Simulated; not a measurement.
# BiP (built on the sites of a database entry of YP): relaxing the cell for a phonon run

Task: relax BiP (built on the sites of a database entry of YP) tightly.

Program: an electronic-structure code. Level of theory: DFT PBEsol, scalar-relativistic, plane waves, PAW. Results are calculated unless marked as measured.

The structure was built from a prototype and need not be the compound's stable phase.

## Step 1: The structure

Symmetry: Fm-3m, No. 225, cubic system. The conventional cell has a = 4.825 Å, b = 4.825 Å, c = 4.825 Å, α = 90.00°, β = 90.00°, γ = 90.00°. Bi has 6 P at 2.41 Å nearest. Nearest to P lie 6 Bi at 2.41 Å. Farther neighbours are not listed.

## Step 2: Probe on a coarse mesh

A quick single point on a coarse mesh tells whether the cell has a gap and how far it is from rest, which sets the k mesh and smearing that follow.

Input file input.yaml:

```yaml
crystal:
  lattice:
    - [0.0, 2.41252, 2.41252]
    - [2.41252, 0.0, 2.41252]
    - [2.41252, 2.41252, 0.0]
  atoms:
    - { symbol: Bi, position: [0.5, 0.5, 0.5] }
    - { symbol: P, position: [0.0, 0.0, 0.0] }
kpoints:
  mp_grid: { grid: [6, 6, 6] }
hamiltonian:
  xc: pbesol
scf:
  occupations: { method: gaussian, width: 0.1 }
output:
  forces: true
  stress: true
  eigenvalues: true
```

Command:

```console
$ dft run input.yaml --threads 4 --pin off --max-ram 7168MiB --backend cpu --events-out ev --progress --plain --runs-dir out
```

Numbers of over 12 decimals in the logs are rounded to 6 here.

What it wrote:

```text
Engine: dft, aarch64-unknown-linux-gnu
Pseudopotentials: kind: paw
Pseudopotential: Bi, paw, valence charge 15, recommended cutoff 420 eV (normal), Bi.paw
Pseudopotential: P, paw, valence charge 5, recommended cutoff 420 eV (normal), P.paw
Functional definition: PBEsol
  exchange = pbesol_x
  correlation = pbesol_c
Crystal: 2 atoms, lattice volume = 28.083 Å³
[...]
--- Band table (eV; the first three rows and the last of 16) ---
  k-point 0: bands = [... 6 lower, 18.0917, 18.0917, 18.0917, 20.8579, 26.1255, 26.1255, 26.1255, 27.0725]
  k-point 1: bands = [... 6 lower, 14.7793, 18.2634, 18.2634, 22.4797, 24.4613, 24.8885, 24.8885, 27.2648]
  k-point 2: bands = [... 6 lower, 10.3746, 18.8460, 18.8460, 21.5216, 22.1360, 22.1360, 24.3168, 28.9296]
  k-point 15: bands = [... 6 lower, 10.3581, 11.0412, 13.0053, 19.3461, 23.7376, 26.0886, 27.9784, 32.4958]
[key lines of the parts left out:]
SCF converged after 6 iterations
Free energy (F): -12976.864796 eV
Fermi energy:    22.105363 eV
P = ⅓ Tr σ = 127.2455 GPa (1272.455 kbar)
```

It took 0.32 s on 4 threads of Arm Neoverse V2, shared host; peak memory 0.27 GiB.

Numbers from this step:

```yaml
pressure: 127.2 GPa
volume_per_atom: 14.04 Å³
gap_on_the_k_mesh: 0 eV
```

The coarse mesh shows no gap and a pressure of 127.2 GPa.

## Step 3: Rough relaxation

A rough relaxation comes first, because large forces or stress need no tight tolerances yet.

Edit input.yaml of step 2 so:

```diff
@@ -9,3 +9,3 @@
 kpoints:
-  mp_grid: { grid: [6, 6, 6] }
+  mp_grid: { grid: [8, 8, 8] }
 hamiltonian:
@@ -18 +18,6 @@
   eigenvalues: true
+relax:
+  adjacent_minimum: "off"
+  f_tol: 0.05
+  max_steps: 80
+  cell: { stress_tol: 0.5 }
```

What it wrote:

```text
[...]
Crystal: 2 atoms, lattice volume = 28.083 Å³
Basis set: ecut = 420 eV, 537 PW (Γ), exchange–correlation on 48×48×48 points (8 copies of the dense FFT grid, shifted against one another)
Bands: 14, of which v1, the nominal top of the filled ones, is band 10 counted from 1 (9 counted from 0)
Symmetry: 48 space group operations
[...]
k-points: 29 of 512
[...]
--- Relaxed structure (8 steps of the walk, 8 accepted, 2 SCFs on fresh bases) ---
  F+E_penalty+E_count = -12981.87949945 eV   max|allowed force component| = 9.077e-29 eV/Å   (the final SCF, on the basis selected at the relaxed cell)
  cell:  # Å, volume = 47.9283 Å³
    - [0, 2.883063, 2.883063]
    - [2.883063, 0, 2.883063]
    - [2.883063, 2.883063, 0]
  atoms:
    - { symbol: Bi, position: [0.5, 0.5, 0.5] }
    - { symbol: P, position: [0, 0, 0] }
[key lines of the parts left out:]
SCF converged after 6 iterations
Free energy (F): -12981.879499 eV
Fermi energy:    10.571938 eV
P = ⅓ Tr σ = 0.0613 GPa (0.613 kbar)
```

Elapsed: 3.5 s, on 4 threads; peak memory 0.33 GiB; 11 s of CPU time.

Step by step:

```
step  energy less that of the first step (eV)  largest force component (eV/Å)  pressure (GPa)  volume (Å³)
   1                                   0.0000                          0.0000          126.88        28.08
   2                                  -2.5572                          0.0000           69.04        32.39
   3                                  -4.0359                          0.0000           34.50        37.12
   4                                  -4.7382                          0.0000           11.16        42.29
   5                                  -4.8551                          0.0000            1.77        45.31
   6                                  -4.8584                          0.0000           -0.06        45.98
  7*                                  -4.9700                          0.0000            3.60        45.98
   8                                  -4.9893                          0.0000            1.01        47.36
   9                                  -4.9910                          0.0000            0.07        47.93
 10*                                  -4.9915                          0.0000            0.06        47.93
```

Relaxation steps marked * repeat the geometry before them on a plane-wave basis chosen anew for their cell, so energy and pressure can jump there.

The run keeps the 48 symmetry operations that it works with, so distortions that break them were not tested.

```
     cell as run  before  after   change
           a (Å)   3.412  4.077  +19.5 %
           b (Å)   3.412  4.077  +19.5 %
           c (Å)   3.412  4.077  +19.5 %
volume (Å³/atom)   14.04  23.96  +70.7 %
```

The relaxed structure:

```xyz
2
Lattice="0.0000 2.8831 2.8831 2.8831 0.0000 2.8831 2.8831 2.8831 0.0000" Properties=species:S:1:pos:R:3 pbc="T T T"
Bi    2.8831    2.8831    2.8831
P     0.0000    0.0000    0.0000
```

Numbers from this step:

```
pressure        : 0.06134 GPa
volume per atom : 23.96 Å³
```

In this step the volume went from 14.04 to 23.96 Å³/atom.

## Step 4: Bringing the structure to rest

Harmonic phonons are second derivatives at a point where the forces vanish, and they are wanted at zero stress, so atoms and cell are relaxed first.

input.yaml, the sections that differ from step 3:

```yaml
crystal:
  lattice:
    - [0.0, 2.8830626717, 2.8830626717]
    - [2.8830626717, 0.0, 2.8830626717]
    - [2.8830626717, 2.8830626717, 0.0]
  atoms:
    - { symbol: Bi, position: [0.5, 0.5, 0.5] }
    - { symbol: P, position: [0.0, 0.0, 0.0] }
kpoints:
  mp_grid: { grid: [12, 12, 12] }
relax:
  adjacent_minimum: "off"
  f_tol: 0.005
  max_steps: 80
  cell: { stress_tol: 0.05 }
# hamiltonian, scf, output: as in step 3
```

What it wrote:

```text
[...]
Crystal: 2 atoms, lattice volume = 47.928 Å³
Basis set: ecut = 420 eV, 941 PW (Γ), exchange–correlation on 60×60×60 points (8 copies of the dense FFT grid, shifted against one another)
Bands: 14, of which v1, the nominal top of the filled ones, is band 10 counted from 1 (9 counted from 0)
[... 1 set-up line left out ...]
[...]
k-points: 72 of 1728
[...]
SCF iter   1: F=—  HF=-12981.888376 eV  |F-HF|=—  |Δ(HF+E_count)|=         —  Δρ=2.35e-3  dr2=5.25e-3  ethr=1.77e-3  ⟨swp⟩=6.5  Hψ=5880  notcnv=0
[...]
SCF iter   6: F=-12981.885116 eV  HF=-12981.885116 eV  |F-HF|=1.51e-9  |Δ(HF+E_count)|=   3.61e-8  Δρ=3.02e-6  dr2=3.10e-9  ethr=5.00e-10  ⟨swp⟩=7.1  Hψ=5148  notcnv=0
SCF 1 converged in 6 iterations: F = -12981.885116 eV  dr2 = 3.10e-9
[...]
relax step   1: F+E_penalty+E_count = -12981.88511588 eV  Δ(F+E_penalty+E_count) = +0.000e0 eV  max|allowed force component| = 5.532e-29 eV/Å  Δτ_max = 0.0000 Å  P = +0.127 GPa  Ω = 47.928 Å³  (6 SCF iters, dr2 threshold 1.00e-7 eV, accepted)
Crystal: 2 atoms, lattice volume = 48.091 Å³
[...]
SCF iter   4: F=-12981.885076 eV  HF=-12981.885076 eV  |F-HF|=2.67e-9  |Δ(HF+E_count)|=   1.26e-8  Δρ=4.20e-6  dr2=1.17e-8  ethr=2.02e-10  ⟨swp⟩=5.5  Hψ=5465  notcnv=0
SCF 2 converged in 4 iterations: F = -12981.885076 eV  dr2 = 1.17e-8
relax step   2: F+E_penalty+E_count = -12981.88507639 eV  Δ(F+E_penalty+E_count) = +3.949e-5 eV  max|allowed force component| = 1.257e-29 eV/Å  Δτ_max = 0.0000 Å  P = -0.139 GPa  Ω = 48.091 Å³  energy of the carried Pulay correction = -3.273e-5 eV  (4 SCF iters, dr2 threshold 4.03e-8 eV, rejected (line search))
Crystal: 2 atoms, lattice volume = 48.006 Å³
[...]
SCF iter   6: F=-12981.885131 eV  HF=-12981.885131 eV  |F-HF|=0.00e0  |Δ(HF+E_count)|=  1.09e-11  Δρ=2.24e-8  dr2=1.89e-13  ethr=1.00e-12  ⟨swp⟩=6.2  Hψ=5491  notcnv=0
SCF 3 converged in 6 iterations: F = -12981.885131 eV  dr2 = 1.89e-13
relax step   3: F+E_penalty+E_count = -12981.88513081 eV  Δ(F+E_penalty+E_count) = -1.493e-5 eV  max|allowed force component| = 5.926e-29 eV/Å  Δτ_max = 0.0000 Å  P = -0.000 GPa  Ω = 48.006 Å³  energy of the carried Pulay correction = -1.559e-5 eV  (6 SCF iters, accepted)
[...]
SCF iter   1: F=—  HF=-12981.885129 eV  |F-HF|=—  |Δ(HF+E_count)|=         —  Δρ=3.05e-6  dr2=1.57e-9  ethr=5.01e-7  ⟨swp⟩=4.1  Hψ=9038  notcnv=0
eigensolver tolerance schedule: the retry pair's looser diagonalisation over-reported the residual by 63675.50 of it (diagonalisation noise at an unbounded share of the residual, at the tolerance the schedule requests for it); recorded, not acted on — ethr = c·dr2/N_el stays at c = 1.0e-1
SCF iter   2: F=—  HF=-12981.885144 eV  |F-HF|=—  |Δ(HF+E_count)|=   1.46e-5  Δρ=1.31e-6  dr2=5.37e-10  ethr=7.87e-12  ⟨swp⟩=4.4  Hψ=2792  notcnv=0
[...]
SCF iter   8: F=-12981.885144 eV  HF=-12981.885144 eV  |F-HF|=0.00e0  |Δ(HF+E_count)|=    0.00e0  Δρ=3.79e-9  dr2=3.36e-15  ethr=1.00e-12  ⟨swp⟩=4.5  Hψ=4122  notcnv=0
SCF 4 converged in 8 iterations: F = -12981.885144 eV  dr2 = 3.36e-15
relax step   4: F+E_penalty+E_count = -12981.88514360 eV  Δ(F+E_penalty+E_count) = -1.279e-5 eV  max|allowed force component| = 4.253e-29 eV/Å  Δτ_max = 0.0000 Å  P = -0.000 GPa  Ω = 48.006 Å³  stress off target by 2.44e-4 GPa  SCF on the basis re-selected at this cell (its energy is not comparable with the rows above)  (8 SCF iters)
[...]
SCF converged after 8 iterations
Free energy (F): -12981.885144 eV
[...]
Internal energy: -12981.884272 eV  (E = F + TS)
E sigma→0 (E₀):  -12981.884708 eV
Entropy (-TS):   -0.000872 eV (-0.436 meV/atom)
Fermi energy:    10.520311 eV
[...]
--- Stress (GPa, compression-positive) ---
       -0.000244      -0.000000      -0.000000
        0.000000      -0.000244       0.000000
       -0.000000       0.000000      -0.000244
  P = ⅓ Tr σ = -0.0002 GPa (-0.002 kbar)
--- Band table (eV; the first three rows and the last of 72) ---
  k-point 0: bands = [... 6 lower, 5.1081, 8.7073, 8.7073, 8.7073, 14.5948, 14.5948, 14.5948, 15.9644]
  k-point 1: bands = [... 6 lower, 4.7390, 8.7268, 8.7268, 8.9166, 14.1000, 14.1429, 14.1429, 15.9261]
  k-point 2: bands = [... 6 lower, 3.8581, 8.7917, 8.7917, 9.3276, 13.1974, 13.2478, 13.2478, 15.9848]
  k-point 71: bands = [... 6 lower, 0.7697, 5.2154, 5.2154, 10.2420, 11.3690, 15.5459, 15.5459, 17.9105]
--- Relaxed structure (3 steps of the walk, 2 accepted, 1 SCFs on fresh bases) ---
[...]
cell:  # Å, volume = 48.0057 Å³
    - [0, 2.884613, 2.884613]
    - [2.884613, 0, 2.884613]
    - [2.884613, 2.884613, 0]
  atoms:
    - { symbol: Bi, position: [0.5, 0.5, 0.5] }
    - { symbol: P, position: [0, 0, 0] }
```

Wall time 3 s (4 threads); peak memory 0.38 GiB.

Little changed from the start: no atom moved by 0.005 Å and no cell edge by 0.1 %.

Numbers from this step:

```yaml
pressure: -2.44e-4 GPa
volume_per_atom: 24.00 Å³
```

In this step the volume went from 23.96 to 24.00 Å³/atom.

## Step 5: Relaxing to small forces for the phonons

Phonons need a cell at rest on their own settings, so the relaxation is repeated with tight tolerances on forces and stress on the k mesh and occupations of the first response run.

input.yaml, the sections that differ from step 4:

```yaml
crystal:
  lattice:
    - [0.0, 2.8846129454, 2.8846129454]
    - [2.8846129454, 0.0, 2.8846129454]
    - [2.8846129454, 2.8846129454, 0.0]
  atoms:
    - { symbol: Bi, position: [0.5, 0.5, 0.5] }
    - { symbol: P, position: [0.0, 0.0, 0.0] }
scf:
  occupations: { method: methfessel_paxton, width: 0.15 }
relax:
  adjacent_minimum: "off"
  f_tol: 0.001
  max_steps: 60
  cell: { stress_tol: 0.01 }
# kpoints, hamiltonian, output: as in step 4
```

What it wrote:

```text
[...]
Crystal: 2 atoms, lattice volume = 48.006 Å³
Basis set: ecut = 420 eV, 941 PW (Γ), exchange–correlation on 60×60×60 points (8 copies of the dense FFT grid, shifted against one another)
Bands: 14, of which v1, the nominal top of the filled ones, is band 10 counted from 1 (9 counted from 0)
[... 1 set-up line left out ...]
[...]
k-points: 72 of 1728
[...]
k-point 71: bands = [... 6 lower, 0.7710, 5.2156, 5.2156, 10.2430, 11.3688, 15.5464, 15.5464, 17.9105]
--- Relaxed structure (1 steps of the walk, 1 accepted, 1 SCFs on fresh bases) ---
[...]
cell:  # Å, volume = 48.0057 Å³
    - [0.0, 2.8846129454, 2.8846129454]
    - [2.8846129454, 0.0, 2.8846129454]
    - [2.8846129454, 2.8846129454, 0.0]
  atoms:
    - { symbol: Bi, position: [0.5, 0.5, 0.5] }
    - { symbol: P, position: [0.0, 0.0, 0.0] }
[key lines of the parts left out:]
SCF converged after 5 iterations
Free energy (F): -12981.884516 eV
Fermi energy:    10.517821 eV
P = ⅓ Tr σ = 0.0085 GPa (0.085 kbar)
```

The job ended after 1.7 s (4 threads; peak memory 0.37 GiB; 5.8 s of CPU time).

Little changed from the start: no atom moved by 0.005 Å and no cell edge by 0.1 %.

Numbers from this step:

```yaml
pressure: 0.008549 GPa
```

The forces vanish by symmetry and the pressure is 0.009 GPa, within the tolerances set. The cell now holds 24.00 Å³/atom.

## Step 6: Results

```yaml
space_group_after_relaxation_within_0p01_a: Fm-3m
lattice_constant_a: 5.769 Å
lattice_constant_b: 5.769 Å
lattice_constant_c: 5.769 Å
volume_per_atom: 24.0 Å³
```

What this shows: The forces vanish by symmetry and the pressure is 0.009 GPa, within the tolerances set. The cell now holds 24.00 Å³/atom. The relaxation keeps the symmetry of its start, so it says nothing on stability against lower symmetry. Spin-orbit coupling is left out, which can matter for the heavy elements here. The starting cell was built on a prototype and not taken from a measurement, so the phase need not exist.

[Logs are printed without paths, hosts, clocks, repeated set-up lines and the standing remarks that a program may print on its own settings, such as how far it seeks lower states.]

[Hosts, paths, dates, database ids (printed as entryN), source tags and the programs' standing remarks are cut or masked in the printed files.]
